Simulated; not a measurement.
Unnamed-code run on VGe (Fm-3m, 2 atoms in the cell): self-consistent single point.

Computed with LDA (PW92), PAW files at level accurate made with PBE (plane waves; the unnamed code).

```yaml
crystal:
  lattice:
    - [0.00000, 2.67987, 2.67987]
    - [2.67987, 0.00000, 2.67987]
    - [2.67987, 2.67987, 0.00000]
  atoms:
    - { symbol: Ge, position: [0.00000, 0.00000, 0.00000] }
    - { symbol: V, position: [0.50000, 0.50000, 0.50000], spin: 2.0 }
```
(The spins are starting values, not results.)

Reference input (self-consistent single point, DFT, LDA (PW92), plane waves, default PAW files made with PBE): kpoints.mp_grid.grid = 6 6 6; hamiltonian.xc = lda; hamiltonian.pseudopotentials = {kind: paw} (the program's default PAW files); magnetization.spin_polarized = true; scf.occupations.method = fermi_dirac; scf.occupations.width = 0.1 eV. This run's input differs from it in these lines:

```diff
@@ -12,3 +12,3 @@
   xc: lda
-  pseudopotentials: { kind: paw }
+  pseudopotentials: { kind: paw, level: accurate }
 magnetization:
```

Output, abridged:

```
SCF iter   1: F=—  HF=-7075.474501 eV  |F-HF|=—  |Δ(HF+E_count)|=         —  Δρ=4.97e-2 (↑4.97e-2 ↓3.16e-2)  dr2=3.52e-1  dr2_m=4.95e-1  M=1.012 μB ∫|m|=1.148 μB  β_m=0.30  ethr=1.30e-3  ⟨swp⟩=1.0  Hψ=3259  notcnv=0
Mixer restart at iter 1: flushing history
all-band conjugate gradients solve this SCF's bands
preconditioner: auto → Kerker (q_TF=auto, 2.572 Å⁻¹)
spin=Collinear: Kerker preconditioning applied to the charge; magnetization (m = ρ↑ − ρ↓) channel mixes plain (no charge-response kernel on spin).
   [... lines left out ...]
SCF iter   9: F=—  HF=-7075.348336 eV  |F-HF|=—  |Δ(HF+E_count)|=   6.90e-9  Δρ=6.31e-6 (↑6.31e-6 ↓2.26e-6)  dr2=2.89e-8  dr2_m=1.99e-9  M=0.892 μB ∫|m|=1.033 μB  β_m=0.98  ethr=9.60e-10  ⟨swp⟩=2.0  Hψ=711  notcnv=0
SCF iter  10: F=-7075.348336 eV  HF=-7075.348336 eV  |F-HF|=1.63e-9  |Δ(HF+E_count)|=   1.02e-9  Δρ=1.50e-6 (↑1.50e-6 ↓6.94e-7)  dr2=1.90e-9  dr2_m=8.45e-11  M=0.892 μB ∫|m|=1.033 μB  ethr=1.07e-10  ⟨swp⟩=2.0  Hψ=1778  notcnv=0
SCF 1 converged in 10 iterations: F = -7075.348336 eV  dr2 = 1.90e-9
Magnetization: 0.8924 μB (13.9462 up, 13.0538 down)
Absolute magnetization: 1.0312 μB (∫|ρ↑−ρ↓|, with the PAW one-centre terms)
Spin contamination: 0.0215 ħ² per cell (⟨S²⟩ above its minimum at these occupations)
Per-site moments (μB) at R_I (Å): [(-0.055209416563374705, 1.1054459625), (0.8770816956657325, 1.1054459625)]
Free energy (F): -7075.348336 eV
Internal energy: -7075.247855 eV  (E = F + TS)
E sigma→0 (E₀):  -7075.298096 eV
Entropy (-TS):   -0.100482 eV (-50.241 meV/atom)
Fermi energy:    10.383497 eV
--- Forces (eV/Å), atoms counted from 1 ---
  atom   1  Ge    -0.00000000     0.00000000     0.00000000
  atom   2  V      0.00000000    -0.00000000    -0.00000000
--- Stress (GPa, compression-positive) ---
      -21.342762      -0.000000       0.000000
       -0.000000     -21.342762       0.000000
        0.000000       0.000000     -21.342762
  P = ⅓ Tr σ = -21.3428 GPa (-213.428 kbar)
  The stress holds the Pulay correction. Without it, at fixed plane waves, as pw.x and ABINIT print it: P = -21.3446 GPa
```

The run converged in 10 iterations. Against the reference run the pressure moves little (-21.36 to -21.34 GPa) and the size of the net moment stays at 0.45 μB/atom. The full log also holds: “WARN basis.ecutwfc = 930 eV, the default”.

The starting cell was generated: these elements placed on a structure prototype, without a prior relaxation; it need not be a known phase or ordering of this composition. With one magnetic atom in the cell only a parallel order is possible. With a pressure of about -21 GPa the cell is away from its equilibrium volume at this level. The unnamed code's pressure includes its estimate of the finite-basis (Pulay) stress.

Keys are those of the unnamed code.
